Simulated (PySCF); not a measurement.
Gas-phase reaction: 3 SnHCl + 2 SnI4 → 4 SnI2 + SnH3Cl + Cl2

Method: PySCF energies (xtb for GFN2) plus ideal-gas RRHO corrections (1 bar). † marks an energy on the PBE0/def2-TZVP geometry and frequencies; other levels use their own. MP2 freezes the core. All species are closed-shell singlets. B3LYP is the form with VWN-RPA correlation. I, Sn: scalar-relativistic def2 core potential, no spin-orbit coupling. SnHCl, SnH3Cl: computed as isolated molecules; such fragments, hydroxides, amides, oligomers or adducts are transient or little studied in the gas. MP2 isn't extrapolated to the basis-set limit; its ΔH°(298 K) is 156.4 kJ in def2-SVP and 146.5 kJ in def2-TZVPP. The harmonic model lacks anharmonicity and excited electronic states, which grow with temperature; levels with a mode under 35 cm⁻¹ are left out. Soft modes under 120 cm⁻¹ make the harmonic entropy rough for SnI4, SnI2.

```csv
level,"ΔE electronic, kJ","ΔH°(298 K), kJ","ΔS°(298 K), J/K","ΔG°(1200 K), kJ"
B3LYP/def2-TZVP†,54,59,161,-120
GFN2-xTB,-159,-150,138,-298
HF/def2-TZVP†,129,134,161,-46
MP2/def2-SVP†,152,156,161,-23
MP2/def2-TZVPP†,142,147,161,-33
PBE0/def2-QZVP†,91,96,161,-83
PBE0/def2-TZVP,89,93,161,-86
r2SCAN/def2-TZVP†,99,104,161,-75
ωB97M-V/def2-TZVP†,134,139,161,-40
ωB97X-V/def2-TZVP†,147,152,161,-27
```
ΔH° is lowest at GFN2-xTB and highest at MP2/def2-SVP†. No reference value is set beside these.
